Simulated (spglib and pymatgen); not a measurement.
**Pr(Mo₃Se₄)₂ structure problem**

A powder of Pr(Mo3Se4)2 is trigonal.

Simulated powder pattern, Cu Kα, λ = 1.54184 Å (kinematic, ideal powder, no thermal factors, no anomalous dispersion; the 18 strongest lines at most, above 1 %, up to 2θ = 90°):

```
2θ (°)  I/Imax (%)
------  ----------
12.95           60
18.18           27
18.52           25
28.99           36
29.43           33
32.17           40
32.37           44
36.84           19
38.87           35
39.88           64
41.54           48
42.02           17
44.00          100
45.08           25
50.26           23
57.23           35
67.77           21
88.67           18
```

### Question
Index the lines and give the lattice centring and cell parameters.

### Answer
Centring R, a = b = 9.580 Å, c = 12.066 Å, α = β = 90.00°, γ = 120.00°. Lines: 12.95° (1 0 -1 1), 18.18° (0 1 -1 2), 18.52° (1 1 -2 0), 28.99° (1 1 -2 3)+(2 -1 -1 3), 29.43° (3 -1 -2 1)+(2 1 -3 1), 32.17° (3 -2 -1 2)+(1 2 -3 2), 32.37° (3 0 -3 0), 36.84° (0 2 -2 4), 38.87° (0 1 -1 5), 39.88° (4 -3 -1 1)+(1 3 -4 1), 41.54° (2 1 -3 4)+(3 -1 -2 4), 42.02° (3 1 -4 2)+(4 -1 -3 2), 44.00° (4 -2 -2 3)+(2 2 -4 3), 45.08° (0006), 50.26° (5 -3 -2 2)+(2 3 -5 2), 57.23° (3 2 -5 4)+(5 -2 -3 4), 67.77° (6 0 -6 0), 88.67° (8 -5 -3 4)+(3 5 -8 4). The structure behind the pattern has space group R-3, hexagonal axes (No. 148); the lines alone need not fix it.

Structure: Materials Project mp-1103960, relaxed with DFT. Worked out with spglib and pymatgen to 0.01 Å.
